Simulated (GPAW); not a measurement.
# Magnetic state of SrFe2Se2 from several starts, part 2 of 2

Wanted: the moments of SrFe2Se2 and the energy of each order that was tried.

GPAW 26.7.0; LDA; plane waves with GPAW's PAW setups, scalar-relativistic.

So far. Step 2 (Run 1 (ferro ++)): After 14 cycles the largest moment stands at 2.76 μB.

## Step 3: Start 2: antiferro +-

An opposed order shows whether the pairs that it reverses prefer unlike signs.

The input, order2.py:

```python
import json
import numpy as np
from ase import Atoms
from ase.parallel import paropen, parprint
from gpaw import GPAW

atoms = Atoms(['Sr', 'Fe', 'Fe', 'Se', 'Se'],
    cell=[[4.151336, 0.0, 0.0],
         [-2.075668, 3.595163, 0.0],
         [0.0, 0.0, 6.872885]],
    scaled_positions=[[0.0, 0.0, 0.0],
         [0.33333333, 0.66666667, 0.37649],
         [0.66666667, 0.33333333, 0.62351],
         [0.33333333, 0.66666667, 0.7463],
         [0.66666667, 0.33333333, 0.2537]],
    pbc=True,
    magmoms=[0.0, 4.0, -4.0, 0.0, 0.0])
atoms.calc = GPAW(mode={'name': 'pw', 'ecut': 550},
    xc='LDA',
    kpts={'size': (6, 6, 6), 'gamma': True},
    occupations={'name': 'fermi-dirac', 'width': 0.05},
    convergence={'density': 1e-05, 'energy': 1e-05},
    maxiter=200,
    symmetry={'tolerance': 1e-4},
    txt='order2.txt')
e = atoms.get_potential_energy(force_consistent=True)
res = {'free_energy': e, 'energy_sigma0': atoms.get_potential_energy(), 'fermi_energy': atoms.calc.get_fermi_level()}
res['moments'] = atoms.get_magnetic_moments().tolist()
res['total'] = atoms.get_magnetic_moment()
parprint('site moments (muB):', np.round(res['moments'], 3))
parprint(f"total moment: {res['total']:.3f} muB")
parprint(f'free energy: {e:.6f} eV')
atoms.calc.write('order2.gpw')
with paropen('results.json', 'w') as f:
    json.dump(res, f)
```

Run with:

```console
OMP_NUM_THREADS=1 mpirun -n 2 gpaw python order2.py > order2.log
```

Numbers of over 12 decimals in the logs are rounded to 6 here.

The program printed:

```text
site moments (muB): [ 0.     2.392 -2.392 -0.022  0.022]
total moment: -0.000 muB
free energy: -32.516917 eV

--- order2.txt ---
Input parameters:
  mode=PW(ecut=550),
  convergence={'density': 1e-05, 'energy': 1e-05},
  kpts=MonkhorstPack(size=(6, 6, 6), gamma=True),
  maxiter=200,
  occupations=Occupations(name='fermi-dirac', width=0.05),
  symmetry=Symmetry(tolerance=0.0001),
  xc=XC(name='LDA')

Diagonalizing LCAO Hamiltonian
Converting LCAO to pw mode

         Se
             Fe

         Fe
             Se

       Sr

Atoms  # Å, Bohr magnetons
|   | symbol |         x |        y |        z |    initial magnetic moments |
|---|--------|-----------|----------|----------|-----------------------------|
| 0 |     Sr |  0.000000 | 0.000000 | 0.000000 | ( 0.0000,  0.0000,  0.0000) |
| 1 |     Fe | -0.000000 | 2.396775 | 2.587572 | ( 0.0000,  0.0000,  4.0000) |
| 2 |     Fe |  2.075668 | 1.198388 | 4.285313 | ( 0.0000,  0.0000, -4.0000) |
| 3 |     Se | -0.000000 | 2.396775 | 5.129234 | ( 0.0000,  0.0000,  0.0000) |
| 4 |     Se |  2.075668 | 1.198388 | 1.743651 | ( 0.0000,  0.0000,  0.0000) |

Unit cell  # Å
| periodic |         x |        y |        z |  lengths |     angles |
|----------|-----------|----------|----------|----------|------------|
|      yes |  4.151336 | 0.000000 | 0.000000 | 4.151336 |  90.000000 |
|      yes | -2.075668 | 3.595163 | 0.000000 | 4.151336 |  90.000000 |
|      yes |  0.000000 | 0.000000 | 6.872885 | 6.872885 | 119.999996 |

Number of symmetries: 6

BZ-sampling:
  Number of BZ points: 216
  Number of IBZ points: 34

  Monkhorst-Pack size: [6, 6, 6]
  Monkhorst-Pack shift: [0.083333, 0.083333, 0.083333]

Plane wave coefficients: 3030
Cutoff: 550.0 eV

Spin-components: 2 (collinear spins)
Bands:           27
Projectors:      27
Spin-degeneracy: 1
Datatype:        complex128

Parallelization:
  kpt:    2
  domain: 1
  band:   1

Density:
  Valence electrons: 38.0
  Components: 2
  Grid points: [24 24 40]
  Charge: 0.0  # |e|

Potential:
  Grid points: [24 24 40]

[... setups left out ...]
Reference energy: -287546.961086  # eV

eigensolver:
  PPCG
  Converge bands: occupied
  niter=2

density mixing:
  MSR1-Mixer
  Pratt-step length: 0.05
  Maximum mixing coefficient: 0.75
  Old densities: 10
  SVD Regularization: 0.005
  Good broyden scale: 1.0
  Trust region scale: 1.0
  Backstep threshold: 4.0
  History deletion threshold: 6.0
  Fourier metric: weight=20.0, sigma=0.015

occupation numbers:
  Fermi-Dirac:
    width: 0.0500  # eV

poisson solver:
  ecut: 4400.0  # eV

xc functional:
  name: None

convergence criteria:
- Maximum integral of absolute [dens]ity change: 1e-05 electrons / valence electron
- Maximum [total energy] change in last 3 cyles: 1e-05 eV / valence electron
- Maximum integral of absolute [eigenst]ate change: 4e-08 eV^2 / valence electron
maximum number of iterations: 200

SCF iterations
|iter     |      energy | eigst |  dens |  magmom |
|---------|-------------|-------|-------|---------|
|iter:   1|       0s |  -32.514162 | +0.43 |       |  -0.0000|
|iter:   2|       9s |  -32.228211 | -0.99 | -0.85 |  -0.0000|
|iter:   3|      17s |  -32.227486 | -1.41 | -0.94 |  -0.0000|
|iter:   4|      25s |  -32.382823 | -1.54 | -1.10 |  +0.0000|
|iter:   5|      33s |  -32.471469 | -1.99 | -1.48 |  -0.0000|
|iter:   6|      42s |  -32.477375 | -2.75 | -2.04 |  +0.0000|
|iter:   7|      50s |  -32.476822 | -3.36 | -2.29 |  -0.0000|
|iter:   8|      58s |  -32.476975 | -4.15 | -2.92 |  +0.0000|
|iter:   9|      67s |  -32.477009c| -4.69 | -3.34 |  -0.0001|
|iter:  10|      75s |  -32.477027c| -5.26 | -3.44 |  +0.0002|
|iter:  11|      83s |  -32.477026c| -5.75 | -3.18 |  -0.0000|
|iter:  12|      92s |  -32.477035c| -6.17 | -4.12 |  -0.0000|
|iter:  13|     100s |  -32.477037c| -6.75 | -4.47 |  -0.0000|
|iter:  14|     108s |  -32.477039c| -7.22 | -4.85 |  +0.0000|
|iter:  15|     116s |  -32.477040c| -7.61c| -5.23c|  -0.0000|

Converged in 15 steps
Energy contributions relative to reference atoms: (reference = -287546.961086)

Energy contributions:
  Kinetic:          41.920162
  Coulomb:         -33.069739
  Zero:             -0.379576
  External:          0.000000
  Xc:              -40.908010
  Entropy:          -0.079756
  Spinorbit:         0.000000
  ----------------------------
  Free energy:     -32.516917
  Extrapolated:    -32.477040

dipole moment: (-8.118444, -14.061554, -26.881514)  # |e|*Ang

Total magnetic moment: (0.000000, 0.000000, -0.000002)

Local magnetic moments
|        x |        y |         z |
|----------|----------|-----------|
| 0.000000 | 0.000000 |  0.000000 |  # Sr   0
| 0.000000 | 0.000000 |  2.391715 |  # Fe   1
| 0.000000 | 0.000000 | -2.391716 |  # Fe   2
| 0.000000 | 0.000000 | -0.021975 |  # Se   3
| 0.000000 | 0.000000 |  0.021975 |  # Se   4

Fermi level: 7.498
Eigenvalues  # (at kpt = [0.000, 0.000, 0.000])
| band index |      eig [eV] | occ [0-1] |      eig [eV] | occ [0-1] |
|------------|---------------|-----------|---------------|-----------|
|          0 |       -27.664 |     1.000 |       -27.664 |     1.000 |
|        ... |               |           |               |           |
|         11 |         3.496 |     1.000 |         3.496 |     1.000 |
|         12 |         5.228 |     1.000 |         5.228 |     1.000 |
|         13 |         5.228 |     1.000 |         5.228 |     1.000 |
|         14 |         6.158 |     1.000 |         6.158 |     1.000 |
|         15 |         6.828 |     1.000 |         6.828 |     1.000 |
|         16 |         6.829 |     1.000 |         6.829 |     1.000 |
|         17 |         7.336 |     0.962 |         7.336 |     0.962 |
|         18 |         7.336 |     0.962 |         7.336 |     0.962 |
|         19 |         7.625 |     0.073 |         7.625 |     0.073 |
|         20 |         7.964 |     0.000 |         7.964 |     0.000 |
|         21 |         8.725 |     0.000 |         8.725 |     0.000 |
|         22 |         8.726 |     0.000 |         8.726 |     0.000 |
|         23 |         9.609 |     0.000 |         9.609 |     0.000 |
|         24 |         9.818 |     0.000 |         9.818 |     0.000 |
|         25 |        10.368 |     0.000 |        10.368 |     0.000 |
|         26 |        10.368 |     0.000 |        10.368 |     0.000 |

No gap
No difference between direct/indirect transitions
```

It took 2.2 min on 2 MPI ranks of Arm Neoverse N1, shared host; peak memory 0.52 GiB; 4.4 min of CPU time.

Spin moment in the augmentation sphere by atom:

| atom | spin moment in the augmentation sphere (μB) |
| --- | --- |
| Sr1 | 0.00 |
| Fe2 | 2.39 |
| Fe3 | -2.39 |
| Se4 | -0.02 |
| Se5 | 0.02 |

This step gave:

| Property | Result |
| --- | --- |
| magnetization | 0 μB |
| final state | antiferromagnetic |

It lies 214 meV a seeded atom over the first start, and its largest moment is 2.39 μB against 2.76 μB.

## Step 4: Run 3 (no spin polarisation)

This run holds no moments, which gives a state to set the others against.

nospin.py is the script of step 3 with these lines changed:

```diff
@@ -15,4 +15,3 @@
          [0.66666667, 0.33333333, 0.2537]],
-    pbc=True,
-    magmoms=[0.0, 4.0, -4.0, 0.0, 0.0])
+    pbc=True)
 atoms.calc = GPAW(mode={'name': 'pw', 'ecut': 550},
@@ -24,11 +23,7 @@
     symmetry={'tolerance': 1e-4},
-    txt='order2.txt')
+    txt='nospin.txt')
 e = atoms.get_potential_energy(force_consistent=True)
 res = {'free_energy': e, 'energy_sigma0': atoms.get_potential_energy(), 'fermi_energy': atoms.calc.get_fermi_level()}
-res['moments'] = atoms.get_magnetic_moments().tolist()
-res['total'] = atoms.get_magnetic_moment()
-parprint('site moments (muB):', np.round(res['moments'], 3))
-parprint(f"total moment: {res['total']:.3f} muB")
 parprint(f'free energy: {e:.6f} eV')
-atoms.calc.write('order2.gpw')
+atoms.calc.write('nospin.gpw')
 with paropen('results.json', 'w') as f:
```

Run with:

```console
OMP_NUM_THREADS=1 mpirun -n 2 gpaw python nospin.py > nospin.log
```

The program printed:

```text
free energy: -31.738370 eV

--- nospin.txt ---
Input parameters:
  mode=PW(ecut=550),
  convergence={'density': 1e-05, 'energy': 1e-05},
  kpts=MonkhorstPack(size=(6, 6, 6), gamma=True),
  maxiter=200,
  occupations=Occupations(name='fermi-dirac', width=0.05),
  symmetry=Symmetry(tolerance=0.0001),
  xc=XC(name='LDA')

Diagonalizing LCAO Hamiltonian
Converting LCAO to pw mode

         Se
             Fe

         Fe
[...]
|        ... |               |           |
|          9 |         3.396 |     2.000 |
|         10 |         3.396 |     2.000 |
|         11 |         3.485 |     2.000 |
|         12 |         5.849 |     2.000 |
[...]
|         22 |         8.052 |     0.000 |
|         23 |         9.616 |     0.000 |
|         24 |         9.677 |     0.000 |
|        ... |               |           |
|         26 |        10.280 |     0.000 |

No gap
No difference between direct/indirect transitions

[key lines of the parts left out:]
Free energy:     -31.738370
Converged in 15 steps
dipole moment: (-8.118148, -14.061047, -26.880551)  # |e|*Ang
Fermi level: 7.126
```

Run time: 66 s. Hardware: 2 MPI ranks; peak memory 0.45 GiB.

Numbers from this step:

- final state: non-magnetic (no spin polarisation)

It lies 603 meV a seeded atom over the first start.

## Step 5: The states side by side

These are free energies at a smearing of 0.05 eV, so its entropy term is in the differences. They are divided by the number of seeded atoms, so that cells of unlike size compare.

Orders:

| start | final state | typed order kept | energy over the lowest (meV a seeded atom) | largest site moment (μB) | net moment (μB a primitive cell) | mesh matched | CPU time (s) |
| --- | --- | --- | --- | --- | --- | --- | --- |
| ferro ++ | ferromagnetic | yes | 0 | 2.755 | 6.003 | yes | 279 |
| antiferro +- | antiferromagnetic | yes | 213.9 | 2.392 | 0 | yes | 261.3 |
| no spin polarisation | non-magnetic | - | 603.2 | 0 | 0 | yes | 131.4 |

## Step 6: Outcome

```
lowest state found                 : ferromagnetic (typed ferro ++)
largest site moment                : 2.76 μB
next state                         : antiferromagnetic, 214 meV a seeded atom higher
energy gained by spin polarisation : 603 meV a seeded atom
```

The lowest state found is ferromagnetic, reached from the start ferro ++, with moments up to 2.76 μB. The next state costs 214 meV a seeded atom. This is the lowest of 3 finished starts, no proof of the ground state.

[Logs and program files are shortened in this print: banners, set-up blocks, solver, clock and traceback lines can be left out without a mark of their own.]

[Logs are printed without paths, hosts, clocks, repeated set-up lines and the standing remarks that a program may print on its own settings, such as how far it seeks lower states.]

[Hosts, paths, dates, database ids (printed as entryN), source tags and the programs' standing remarks are cut or masked in the printed files.]

[Where a cell is said to come from a database of computed structures, the database is the Materials Project.]
